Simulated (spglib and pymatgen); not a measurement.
# Cs2YAgI6 in Fm-3m

Space group Fm-3m (No. 225); a = b = c = 12.1957 Å, α = β = γ = 90.00°

```
atom  site  symmetry       x       y       z
----  ----  --------  ------  ------  ------
Cs      8c      -43m  0.2500  0.2500  0.2500
Y       4b      m-3m  0.5000  0.5000  0.5000
Ag      4a      m-3m  0.0000  0.0000  0.0000
I      24e      4m.m  0.0000  0.0000  0.2510
```

### Question
Generate every atomic position in the conventional cell.

### Answer
40 atoms, in fractional coordinates:

| atom | x | y | z |
|---|---|---|---|
| Cs | 0.2500 | 0.2500 | 0.2500 |
| Cs | 0.2500 | 0.2500 | 0.7500 |
| Cs | 0.2500 | 0.7500 | 0.2500 |
| Cs | 0.2500 | 0.7500 | 0.7500 |
| Cs | 0.7500 | 0.2500 | 0.2500 |
| Cs | 0.7500 | 0.2500 | 0.7500 |
| Cs | 0.7500 | 0.7500 | 0.2500 |
| Cs | 0.7500 | 0.7500 | 0.7500 |
| Y | 0.0000 | 0.0000 | 0.5000 |
| Y | 0.0000 | 0.5000 | 0.0000 |
| Y | 0.5000 | 0.0000 | 0.0000 |
| Y | 0.5000 | 0.5000 | 0.5000 |
| Ag | 0.0000 | 0.0000 | 0.0000 |
| Ag | 0.0000 | 0.5000 | 0.5000 |
| Ag | 0.5000 | 0.0000 | 0.5000 |
| Ag | 0.5000 | 0.5000 | 0.0000 |
| I | 0.0000 | 0.0000 | 0.2510 |
| I | 0.0000 | 0.0000 | 0.7490 |
| I | 0.0000 | 0.2490 | 0.5000 |
| I | 0.0000 | 0.2510 | 0.0000 |
| I | 0.0000 | 0.5000 | 0.2490 |
| I | 0.0000 | 0.5000 | 0.7510 |
| I | 0.0000 | 0.7490 | 0.0000 |
| I | 0.0000 | 0.7510 | 0.5000 |
| I | 0.2490 | 0.0000 | 0.5000 |
| I | 0.2490 | 0.5000 | 0.0000 |
| I | 0.2510 | 0.0000 | 0.0000 |
| I | 0.2510 | 0.5000 | 0.5000 |
| I | 0.5000 | 0.0000 | 0.2490 |
| I | 0.5000 | 0.0000 | 0.7510 |
| I | 0.5000 | 0.2490 | 0.0000 |
| I | 0.5000 | 0.2510 | 0.5000 |
| I | 0.5000 | 0.5000 | 0.2510 |
| I | 0.5000 | 0.5000 | 0.7490 |
| I | 0.5000 | 0.7490 | 0.5000 |
| I | 0.5000 | 0.7510 | 0.0000 |
| I | 0.7490 | 0.0000 | 0.0000 |
| I | 0.7490 | 0.5000 | 0.5000 |
| I | 0.7510 | 0.0000 | 0.5000 |
| I | 0.7510 | 0.5000 | 0.0000 |

Structure: Materials Project mp-1112931, relaxed with DFT. Worked out with spglib and pymatgen to 0.01 Å.
